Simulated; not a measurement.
A run for the program: U-B3LYP-D3(BJ)/def2-TZVP on HMoO (SMILES [OH][Mo]), 2S+1 = 2, a spin state set in the input, which need not be the lowest. Elements past Kr take the def2 small-core potentials; no spin–orbit coupling.

Input for the program:
```yaml
crystal:
  periodic: [false, false, false]
  atoms:
    - {symbol: Mo, position_ang: [-0.94065079, -0.64555018, -0.81526551]}
    - {symbol: O, position_ang: [0.43777633, -0.17308683, 0.28863414]}
    - {symbol: H, position_ang: [0.46970574, 0.86600861, 0.45631174]}
basis:
  gaussian:
    orbitals: def2-TZVP
hamiltonian:
  xc: b3lyp
  dispersion: d3bj
magnetization: {spin_polarized: true, initial_magnetization: 1}
relax: {f_tol: 0.005, max_steps: 120}
```

Problem. Give the final energy of this run.

Solution. -143.9804 hartree. Its determinant has ⟨S²⟩ = 2.47, a mixture of spin states.

Problem. How many basis functions does it have, and what does it roughly cost on one machine?

Solution. 77 functions; roughly 70 core-seconds.
